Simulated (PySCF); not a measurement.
Gas-phase reaction: SiH₃I + 2 HI → SiHI₃ + 2 H₂

Method: PySCF energies plus ideal-gas RRHO corrections (1 bar). 'Table' is the NASA 1993 thermochemical table (part measured, part estimated). † marks an energy on the PBE0/def2-TZVP geometry and frequencies. CCSD(T) freezes the core. All species are closed-shell singlets. I: scalar-relativistic def2 core potential, no spin-orbit coupling. CCSD(T) isn't extrapolated to the basis-set limit. The table's entry may be an old estimate for SiH₃I, SiHI₃ (not checked at source).

ωB97M-V/def2-TZVP† gives ΔH°(298 K) = -124.4 kJ.

Question: What does CCSD(T)/def2-TZVPP† give, and where does the table lie?

Answer: CCSD(T)/def2-TZVPP†: -112.8 kJ. Table: -125.1 kJ.
